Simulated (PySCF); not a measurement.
Gas-phase reaction: GeCl4 + GeH2Cl2 → 2 GeCl2 + 2 HCl

Method: PySCF energies (xtb for GFN2) plus ideal-gas RRHO corrections (1 bar). † marks an energy on the PBE0/def2-TZVP geometry and frequencies; other levels use their own. MP2 freezes the core. 6-31G* has spherical d functions here. All species are closed-shell singlets. B3LYP is the form with VWN-RPA correlation. Ge: all electrons, no relativistic terms. MP2 isn't extrapolated to the basis-set limit; its ΔH°(298 K) is 265.8 kJ in def2-SVP and 261.4 kJ in def2-TZVPP. The harmonic model lacks anharmonicity and excited electronic states, which grow with temperature; levels with a mode under 35 cm⁻¹ are left out.

```json
[
 {"level": "B3LYP/6-31G*", "ΔE electronic, kJ": "161", "ΔH°(298 K), kJ": "153", "ΔS°(298 K), J/K": "314", "ΔG°(1600 K), kJ": "-330"},
 {"level": "GFN2-xTB", "ΔE electronic, kJ": "59", "ΔH°(298 K), kJ": "51", "ΔS°(298 K), J/K": "300", "ΔG°(1600 K), kJ": "-405"},
 {"level": "HF/6-31G*", "ΔE electronic, kJ": "232", "ΔH°(298 K), kJ": "222", "ΔS°(298 K), J/K": "319", "ΔG°(1600 K), kJ": "-272"},
 {"level": "MP2/def2-TZVPP†", "ΔE electronic, kJ": "270", "ΔH°(298 K), kJ": "261", "ΔS°(298 K), J/K": "315", "ΔG°(1600 K), kJ": "-223"},
 {"level": "PBE0/def2-QZVP†", "ΔE electronic, kJ": "209", "ΔH°(298 K), kJ": "200", "ΔS°(298 K), J/K": "315", "ΔG°(1600 K), kJ": "-284"},
 {"level": "PBE0/def2-SVP†", "ΔE electronic, kJ": "230", "ΔH°(298 K), kJ": "222", "ΔS°(298 K), J/K": "315", "ΔG°(1600 K), kJ": "-262"},
 {"level": "r2SCAN/def2-TZVP†", "ΔE electronic, kJ": "235", "ΔH°(298 K), kJ": "226", "ΔS°(298 K), J/K": "315", "ΔG°(1600 K), kJ": "-258"},
 {"level": "LDA/def2-TZVP†", "ΔE electronic, kJ": "243", "ΔH°(298 K), kJ": "234", "ΔS°(298 K), J/K": "315", "ΔG°(1600 K), kJ": "-250"},
 {"level": "ωB97X-V/def2-TZVP†", "ΔE electronic, kJ": "250", "ΔH°(298 K), kJ": "241", "ΔS°(298 K), J/K": "315", "ΔG°(1600 K), kJ": "-243"}
]
```
ΔH° is lowest at GFN2-xTB and highest at MP2/def2-TZVPP†. No reference value is set beside these.
